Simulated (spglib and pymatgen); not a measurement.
TbCrO3: orthorhombic, a = 5.5442 Å, b = 7.5650 Å, c = 5.2559 Å, α = 90.00°, β = 90.00°, γ = 90.00°.

### Question
Give the spacings of the planes (-1 2 0) and (2 1 -2) and the angle between them.

### Answer
d(-1 2 0) = 3.125 Å, d(2 1 -2) = 1.849 Å, angle between normals 100.0°; both lie in the zone [-4 -2 -5].

### Question
Compute d for (-2 3 3) and (0 -1 1) and their interplanar angle.

### Answer
d(-2 3 3) = 1.277 Å, d(0 -1 1) = 4.316 Å, angle between normals 72.0°; both lie in the zone [311].

### Question
Compute d for (3 2 -1) and (2 -1 -1) and their interplanar angle.

### Answer
d(3 2 -1) = 1.583 Å, d(2 -1 -1) = 2.332 Å, angle between normals 43.5°; both lie in the zone [-3 1 -7].

Structure: Materials Project mp-756124, relaxed with DFT. Worked out with spglib and pymatgen to 0.01 Å.
